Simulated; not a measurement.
Process, species as SMILES: CCC[CH]CSC → CC[CH]CCSC
Geometries: B3LYP-D3(BJ)/def2-TZVP minima from the program, one conformer each, not searched for the lowest. Frequencies are from the program.

Quantity: isomerisation energy (enthalpy at 298 K, with B3LYP-D3(BJ) rigid-rotor harmonic-oscillator terms), in kcal/mol. Valence correlation only, unless marked. Open shells are spin-unrestricted. No spin-orbit coupling. No relativistic terms. Basis-set limits of correlation are two-point, X^-3; Hartree-Fock from the larger set. [CCSD(T)-MP2]/basis is that difference in the basis named.

```csv
level,program,isomerisation energy (kcal/mol)
r2SCAN/def2-TZVPD,unnamed code,1.7
PBE0-D3(BJ)/def2-TZVP,unnamed code + dftd3,1.6
wB97M-V/def2-TZVPD,unnamed code,1.6
B2PLYP-D4/def2-TZVPD,unnamed code + dftd4,1.7
RPA@PBE/cc-pV(T+d)Z,unnamed code,1.4
CCSD(T)/6-31G*,unnamed code,1.1
"RI-MP2/CBS(cc-pV(T+d)Z,cc-pV(Q+d)Z)+[CCSD(T)-MP2]/cc-pV(T+d)Z",unnamed code,1.4
```
